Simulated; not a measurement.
DFT, PBE, plane waves, the program's default PAW files: diamond-structure Si with a vacancy, atoms displaced (Si215), unrelaxed at the host's lattice constant, 215 atoms. Basis and mesh were picked for this test and aren't claimed converged.

| Item | Value |
|---|---|
| cell | 16.29, 16.29, 16.29 Å; 90, 90, 90° |
| distance to the nearest atom | 2.23 to 2.37 Å |
| task | single point |
| k mesh | 1×1×1 |
| hamiltonian.xc | pbe |
| kind of files | paw |
| scf.occupations.method | gaussian |
| scf.occupations.width | 0.05 eV |
| output.forces | true |
| memory maximum (--max-ram) | 200GiB |
| accuracy | medium (default) |
| basis.precision | auto (default) |
| basis.xc_grid | 2 (default) |
| scf.mixing.algorithm | auto (default) |
| scf.mixing.preconditioner | auto (default) |
| scf.convergence.dr2_threshold | 1e-06 (default) |
| scf.lower_state_search | light (default) |
| k-points after symmetry | 1 |
| bands at the start | 645 |
| electrons | 860 |
| plane waves at Γ | 84727 |
| cutoff (eV) | 420 |
| FFT grid | 120×120×120 |
| symmetry operations | 1 |

It runs on a single node (Arm Neoverse V2, 96 cores on 1 socket, no SMT, 1 L3 cache group).

Wall times, medians of two to five repeats, each run alone on the node (launch to exit). Processes are pinned to neighbouring cores unless said otherwise. The times hold for this build (release build for Arm (Neoverse V2), one process with threads). Scratch files lie in a memory file system.

All on 32 threads. Base settings, kept where nothing else is said: scf.eigensolver.kind = auto (default), scf.eigensolver.mixed_precision = false (default), scf.eigensolver.cushion = auto (default) (scf.eigensolver.max_subspace_factor not set). The settings tried:
- scf.eigensolver.kind = davidson, scf.eigensolver.mixed_precision = true
- scf.eigensolver.kind = davidson, scf.eigensolver.max_subspace_factor = 2
- scf.eigensolver.kind = davidson, scf.eigensolver.cushion = true
- scf.eigensolver.kind = davidson
- scf.eigensolver.kind = davidson, scf.eigensolver.max_subspace_factor = 6
- the base settings

Task: Which setting needs the fewest applications of H to a band, and is it also the fastest?

Result: Fewest applications of H to a band: the base settings (9395). Shortest time: the base settings, 10 s. All converged.

```json
[
 {"setting": "the base settings", "applications of H to a band": "9395", "SCF iterations (all cycles of the run, searches included)": "9", "wall time": "10 s"},
 {"setting": "scf.eigensolver.kind = davidson, scf.eigensolver.cushion = true", "applications of H to a band": "17319", "SCF iterations (all cycles of the run, searches included)": "9", "wall time": "36 s"},
 {"setting": "scf.eigensolver.kind = davidson, scf.eigensolver.max_subspace_factor = 6", "applications of H to a band": "17495", "SCF iterations (all cycles of the run, searches included)": "10", "wall time": "38 s"},
 {"setting": "scf.eigensolver.kind = davidson, scf.eigensolver.max_subspace_factor = 2", "applications of H to a band": "19011", "SCF iterations (all cycles of the run, searches included)": "9", "wall time": "41 s"},
 {"setting": "scf.eigensolver.kind = davidson", "applications of H to a band": "18963", "SCF iterations (all cycles of the run, searches included)": "11", "wall time": "42 s"},
 {"setting": "scf.eigensolver.kind = davidson, scf.eigensolver.mixed_precision = true", "applications of H to a band": "16885", "SCF iterations (all cycles of the run, searches included)": "9", "wall time": "50 s"}
]
```

10 planned settings were not run, for want of time.

Keys are those of the program.
